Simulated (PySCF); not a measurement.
CH5AsBF, singlet, at a GFN2-xTB geometry, with bond 4-2 at 1.4 times its length; CASSCF(4,6)/6-31G in PySCF.

PySCF was given this input:
```python
from pyscf import gto, scf, mcscf, mp
import numpy

mol = gto.Mole()
mol.atom = '''
    B     0.747352    0.625618    0.093938
    As   -0.854611   -0.608163   -0.046395
    H    -0.109886   -1.631477   -0.855154
    H    -1.535838    0.311835   -1.805842
    F     0.509863    1.931490    0.055533
    C     2.241995    0.164873    0.294079
    H     2.823426    0.873260    0.881766
    H     2.730182    0.097653   -0.680112
    H     2.322132   -0.819776    0.753710
'''
mol.basis = '6-31g'
mol.charge = 0
mol.spin = 0
mol.verbose = 4
mol.build()

mf = scf.RHF(mol)
mf.kernel()
mc = mcscf.CASSCF(mf, 6, 4)
mc.fix_spin_(ss=0.0)
noons, natorbs = mcscf.addons.make_natural_orbitals(mp.MP2(mf).run())
mc.kernel(natorbs)
occ = numpy.linalg.eigvalsh(mc.fcisolver.make_rdm1(mc.ci, mc.ncas, mc.nelecas))[::-1]
ss = mc.fcisolver.spin_square(mc.ci, mc.ncas, mc.nelecas)[0]
print('natural occupations', occ.round(4), ' <S^2>', round(ss, 4))
```

It wrote (shortened):

```
PySCF version 2.14.0

[INPUT] verbose = 4
[INPUT] num. atoms = 9
[INPUT] num. electrons = 58
[INPUT] charge = 0
[INPUT] spin (= nelec alpha-beta = 2S) = 0
[INPUT] symmetry False subgroup None
[INPUT] Mole.unit = angstrom
[INPUT] Symbol           X                Y                Z      unit          X                Y                Z       unit  Magmom
[...]
nuclear repulsion = 229.376762112798
number of shells = 36
number of NR pGTOs = 176
number of NR cGTOs = 64
basis = 6-31g
ecp = {}

******** <class 'pyscf.scf.hf.RHF'> ********
method = RHF
initial guess = minao
damping factor = 0
level_shift factor = 0
DIIS = <class 'pyscf.scf.diis.CDIIS'>
diis_start_cycle = 1
diis_space = 8
diis_damp = 0
SCF conv_tol = 1e-09
SCF conv_tol_grad = None
SCF max_cycles = 50
direct_scf = True
direct_scf_tol = 1e-13
Set gradient conv threshold to 3.16228e-05
Initial guess from minao.
init E= -2398.10321452656
[...]
cycle= 1 E= -2398.61958461734  delta_E= -0.516  |g|= 0.479  |ddm|= 2.52
[...]
cycle= 2 E= -2398.67354829671  delta_E= -0.054  |g|= 0.279  |ddm|= 0.746
[...]
cycle= 3 E= -2398.68675654303  delta_E= -0.0132  |g|= 0.0442  |ddm|= 0.24
[...]
cycle= 4 E= -2398.68781367843  delta_E= -0.00106  |g|= 0.0102  |ddm|= 0.122
[...]
cycle= 5 E= -2398.68787002957  delta_E= -5.64e-05  |g|= 0.00366  |ddm|= 0.0296
[...]
cycle= 6 E= -2398.68787639782  delta_E= -6.37e-06  |g|= 0.000985  |ddm|= 0.00926
[...]
cycle= 7 E= -2398.68787732148  delta_E= -9.24e-07  |g|= 0.000268  |ddm|= 0.00377
[...]
cycle= 8 E= -2398.68787742326  delta_E= -1.02e-07  |g|= 7.19e-05  |ddm|= 0.00126
[...]
cycle= 9 E= -2398.6878774315  delta_E= -8.25e-09  |g|= 2.07e-05  |ddm|= 0.000351
[...]
cycle= 10 E= -2398.68787743213  delta_E= -6.27e-10  |g|= 6.93e-06  |ddm|= 9.76e-05
[...]
Extra cycle  E= -2398.68787743218  delta_E= -4.64e-11  |g|= 3.32e-06  |ddm|= 1.81e-05
converged SCF energy = -2398.68787743218

******** <class 'pyscf.mp.mp2.RMP2'> ********
nocc = 29, nmo = 64
E(RMP2) = -2399.19693479048  E_corr = -0.509057358308304
E(SCS-RMP2) = -2399.18113192187  E_corr = -0.493254489689305
E_corr(same-spin) = -0.135708854169992
E_corr(oppo-spin) = -0.373348504138312

******** <class 'pyscf.mcscf.mc1step.CASSCF'> ********
CAS (2e+2e, 6o), ncore = 27, nvir = 31
max_cycle_macro = 50
max_cycle_micro = 4
conv_tol = 1e-07
conv_tol_grad = None
orbital rotation max_stepsize = 0.02
orbital rotation threshold for CI restart = 0.01
augmented hessian ah_max_cycle = 30
augmented hessian ah_conv_tol = 1e-12
[...]
CASCI E = -2398.72257004880  S^2 = 0.0000000
[...]
macro iter  40 ( 21 JK    4 micro), CASSCF E = -2398.73792759333  dE = -4.92390427e-07  S^2 = 0.0000000
               |grad[o]|=0.00478  |grad[c]|=0.00456  |ddm|=0.00198  |maxRot[o]|=0.000135
macro iter  41 ( 21 JK    4 micro), CASSCF E = -2398.73792802801  dE = -4.34678441e-07  S^2 = 0.0000000
               |grad[o]|=0.00478  |grad[c]|=0.00456  |ddm|=0.00198  |maxRot[o]|=0.000124
macro iter  42 ( 21 JK    4 micro), CASSCF E = -2398.73792843678  dE = -4.08768756e-07  S^2 = 0.0000000
               |grad[o]|=0.00478  |grad[c]|=0.00456  |ddm|=0.00197  |maxRot[o]|=0.000113
macro iter  43 ( 21 JK    4 micro), CASSCF E = -2398.73792879743  dE = -3.60648755e-07  S^2 = 0.0000000
               |grad[o]|=0.00478  |grad[c]|=0.00455  |ddm|=0.00197  |maxRot[o]|=0.000106
macro iter  44 ( 21 JK    4 micro), CASSCF E = -2398.73792913783  dE = -3.40403403e-07  S^2 = 0.0000000
               |grad[o]|=0.00478  |grad[c]|=0.00455  |ddm|=0.00197  |maxRot[o]|=9.51e-05
macro iter  45 ( 21 JK    4 micro), CASSCF E = -2398.73792943946  dE = -3.01626187e-07  S^2 = 0.0000000
               |grad[o]|=0.00478  |grad[c]|=0.00455  |ddm|=0.00197  |maxRot[o]|=8.76e-05
macro iter  46 ( 21 JK    4 micro), CASSCF E = -2398.73792972335  dE = -2.83891950e-07  S^2 = 0.0000000
               |grad[o]|=0.00477  |grad[c]|=0.00454  |ddm|=0.00197  |maxRot[o]|=8.09e-05
macro iter  47 ( 21 JK    4 micro), CASSCF E = -2398.73792997380  dE = -2.50450285e-07  S^2 = 0.0000000
               |grad[o]|=0.00477  |grad[c]|=0.00454  |ddm|=0.00197  |maxRot[o]|=7.37e-05
macro iter  48 ( 21 JK    4 micro), CASSCF E = -2398.73793020861  dE = -2.34807885e-07  S^2 = 0.0000000
               |grad[o]|=0.00477  |grad[c]|=0.00454  |ddm|=0.00196  |maxRot[o]|=6.75e-05
macro iter  49 ( 21 JK    4 micro), CASSCF E = -2398.73793041633  dE = -2.07719495e-07  S^2 = 0.0000000
               |grad[o]|=0.00477  |grad[c]|=0.00454  |ddm|=0.00196  |maxRot[o]|=6.17e-05
macro iter  50 ( 21 JK    4 micro), CASSCF E = -2398.73793060933  dE = -1.93002506e-07  S^2 = 0.0000000
               |grad[o]|=0.00477  |grad[c]|=0.00454  |ddm|=0.00196  |maxRot[o]|=5.62e-05
1-step CASSCF not converged,  50 macro (1050 JK 200 micro) steps
CASSCF canonicalization
Density matrix diagonal elements [1.97192224 1.87648401 0.12023158 0.0096902  0.01218238 0.00948959]
CASSCF energy = -2398.73793060933
CASCI E = -2398.73793060933  E(CI) = -3.69160059290880  S^2 = 0.0000000
natural occupations [1.9726 1.8766 0.1213 0.0227 0.0046 0.0023]  <S^2> 0.0
```

Convergence was not reached.
